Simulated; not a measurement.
Final energies of [C2H6ClGe]+ in kcal/mol relative to the state "singlet", each level at its own relaxed geometry (unnamed code in def2-TZVP; open shells unrestricted; singlets unrestricted at PBE, unrestricted at r2SCAN, unrestricted at B3LYP (VWN5), unrestricted at PBE0). A few starts can't show that the lowest structure is among them.

The multiplicity alone is fixed; the levels may sit in different spatial states of the open shells.

The structure taken as zero, at PBE0/def2-TZVP:

```xyz
10

C     -1.6793    -0.5160     0.0012
Ge    -0.0675     0.5060     0.0148
C      1.7556    -0.0577    -0.0191
Cl    -0.3412     2.5627     0.0775
H     -2.1868    -0.3568     0.9578
H     -1.4596    -1.5736    -0.1413
H     -2.3244    -0.1370    -0.7954
H      2.2006     0.2967    -0.9541
H      2.2816     0.4189     0.8120
H      1.8209    -1.1433     0.0465
```
Charge +1, spin multiplicity 1.

Some of these ends are very flat (a mode under 20 cm⁻¹), so their symmetry is not resolved and earns no star.

```
state            ends at PBE0 as   PBE  r2SCAN  B3LYP (VWN5)  PBE0
-------  -----------------------  ----  ------  ------------  ----
singlet  bonds of the start (C2)   0.0     0.0           0.0   0.0
triplet  bonds of the start (C1)  60.2    58.7          60.2  63.7
```
